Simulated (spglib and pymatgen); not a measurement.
The cell below is in an arbitrary setting: basis, origin, orientation and order of atoms are not standard.

```xyz
8
Lattice="1.8898 -5.6660 0.0000 -1.8898 -5.6660 -5.9805 1.8898 5.6660 0.0000" Properties=species:S:1:pos:R:3 pbc="T T T"
Au     0.7136    -6.4389    -5.8830
Au     0.7136    -6.3641    -2.8927
Na     0.7136    -3.1449    -2.8927
Na    -1.1762    -3.9921    -5.8830
O      0.7136    -5.0167    -4.4281
O      2.6034     0.6493    -1.3573
O      2.6034    -2.1203    -1.4379
O      0.7136    -7.7862    -4.3475
```

Reduce this cell to its standard setting and name the space group.

Orthorhombic, point group mmm, Pearson symbol oS16; the primitive cell holds 8 atoms. Sites, in one of the equivalent choices of origin:

Space group Cmcm (No. 63); a = 3.7796 Å, b = 11.3319 Å, c = 5.9805 Å, α = 90.00°, β = 90.00°, γ = 90.00°

```json
[
 {"atom": "Na", "site": "4c", "symmetry": "m2m", "x": "0.0000", "y": "0.2874", "z": "0.2500"},
 {"atom": "Au", "site": "4c", "symmetry": "m2m", "x": "0.0000", "y": "0.0033", "z": "0.2500"},
 {"atom": "O", "site": "8f", "symmetry": "m..", "x": "0.0000", "y": "0.1222", "z": "0.5067"}
]
```

Structure: Materials Project mp-20343, relaxed with DFT. Worked out with spglib and pymatgen to 0.01 Å.
